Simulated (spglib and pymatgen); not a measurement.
Space group P6₃/mcm (No. 193); a = 9.8239 Å, b = 9.8239 Å, c = 6.7167 Å, α = 90.00°, β = 90.00°, γ = 120.00°

| atom | site | symmetry | x | y | z |
|---|---|---|---|---|---|
| La | 4d | 3.2 | 0.3333 | 0.6667 | 0.0000 |
| La | 6g | m2m | 0.2594 | 0.2594 | 0.2500 |
| Cu | 2b | -3.m | 0.0000 | 0.0000 | 0.0000 |
| Bi | 6g | m2m | 0.6155 | 0.6155 | 0.2500 |

In the conventional cell, repeated periodically, the Bi atom at (0.6155, 0.6155, 0.2500) of the first cell is removed; no atom relaxes.

Problem. Which space group has the crystal after this change?

Solution. Orthorhombic, point group mm2 (order 4, from 24), Pearson symbol oS34. Sites in one of the equivalent settings:

Space group Amm2 (No. 38); a = 6.7167 Å, b = 17.0155 Å, c = 9.8239 Å, α = 90.00°, β = 90.00°, γ = 90.00°

```csv
atom,site,symmetry,x,y,z
La,8f,1,0.2500,0.3333,0.0000
La,4d,m..,0.0000,0.3703,0.3703
La,4e,m..,0.5000,0.1297,0.1297
La,2b,mm2,0.5000,0.5000,0.2406
La,2a,mm2,0.0000,0.0000,0.2594
Cu,4c,.m.,0.2500,0.0000,0.0000
Bi,4d,m..,0.0000,0.1923,0.1923
Bi,4e,m..,0.5000,0.3077,0.3077
Bi,2b,mm2,0.5000,0.5000,0.8845
```

The structure is the DFT-relaxed one (GGA, GGA+U or r2SCAN) of Materials Project entry mp-1189076. Analysis: spglib and pymatgen, 0.01 Å.
